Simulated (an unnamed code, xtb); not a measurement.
One start relaxed at several levels (xtb for GFN2-xTB, else the unnamed code in def2-TZVP; the unnamed code runs unrestricted): [Si(Me)Cl3]+, ligands placed rigidly round Si2: seesaw.

```xyz
8

C      0.5407     0.5604     0.7555
Si    -0.0464    -0.6840    -0.5544
Cl    -0.6715    -2.0090    -1.9491
Cl    -0.1531     0.8041    -1.9202
Cl    -1.6565    -1.1262     0.5874
H      1.5146     0.9693     0.5015
H     -0.1520     1.3924     0.8466
H      0.6244     0.0932     1.7328
```
Charge +1, spin multiplicity 2.

Bonds are judged by distance (1.2 times the sum of covalent radii, 1.32 for bridging hydrogen, 1.5 where pieces are held stiffly; atoms across a flat four-ring of two O, N, S or halogen bridges, and doubly bridged s-block atoms, are not joined).

The multiplicity alone is fixed; the levels may sit in different spatial states.

```
level     first stationary point  lowering from it (kcal/mol)                                                   final structure  point group  Cl–Si bonds (Å)  C–Si bonds (Å)   C–H bonds (Å)  lowest mode (cm⁻¹)  rough cost (core-s, shared machine)
--------  ----------------------  ---------------------------  ----------------------------------------------------------------  -----------  ---------------  --------------  --------------  ------------------  -----------------------------------
GFN2-xTB                 minimum                          0.0  same bonds, four-coordinate with largest angles of 116° and 116°          C3v            1.995           2.018           1.084                 108                                    -
PBE                      minimum                          0.0  same bonds, four-coordinate with largest angles of 119° and 115°           Cs   1.998 to 2.129           1.831  1.099 to 1.101                 117                                  600
PBE0                     minimum                          0.0  same bonds, four-coordinate with largest angles of 119° and 115°           Cs   1.978 to 2.110           1.819  1.092 to 1.094                 122                                 1000
```

GFN2-xTB: This xTB method has no spin polarisation; the multiplicity only sets the occupations.
PBE: Another start of this set ends 2.71 kcal/mol lower at this level (four-coordinate with largest angles of 116° and 116°; that end against this one: C–Si 2.08 against 1.83 Å; Cl–Si 2.01 against 2.00/2.13 Å; sorted bond angles differing by up to 36°; Cl–Si–C–H torsions 60° against 45/59/76°, perhaps another electronic state; C3v).
PBE: At the end point <S²> = 0.75.
PBE0: Another start of this set ends 3.85 kcal/mol lower at this level (four-coordinate with largest angles of 117° and 117°; that end against this one: C–Si 2.15 against 1.82 Å; Cl–Si 1.98 against 1.98/2.11 Å; sorted bond angles differing by up to 38°; Cl–Si–C–H torsions 60° against 44/59/77°, perhaps another electronic state; C3v).
PBE0: At the end point <S²> = 0.76.
